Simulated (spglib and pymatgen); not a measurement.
**Y3Tl5: one structure**

Y3Tl5: orthorhombic, a = 9.9936 Å, b = 8.1332 Å, c = 10.5066 Å, α = 90.00°, β = 90.00°, γ = 90.00°.

Problem. Compute d for (1 3 -1) and (-2 3 2) and their interplanar angle.

Solution. d(1 3 -1) = 2.539 Å, d(-2 3 2) = 2.170 Å, angle between normals 57.4°; both lie in the zone [101].

Problem. Compute d for (-2 1 1) and (132) and their interplanar angle.

Solution. d(-2 1 1) = 3.946 Å, d(132) = 2.342 Å, angle between normals 66.3°; both lie in the zone [-1 5 -7].

Problem. Give the spacings of the planes (031) and (-2 2 3) and the angle between them.

Solution. d(031) = 2.625 Å, d(-2 2 3) = 2.344 Å, angle between normals 43.5°; both lie in the zone [7 -2 6].

Coordinates from mp-1207757 of the Materials Project (computed, not measured). Analysis: spglib and pymatgen, 0.01 Å.
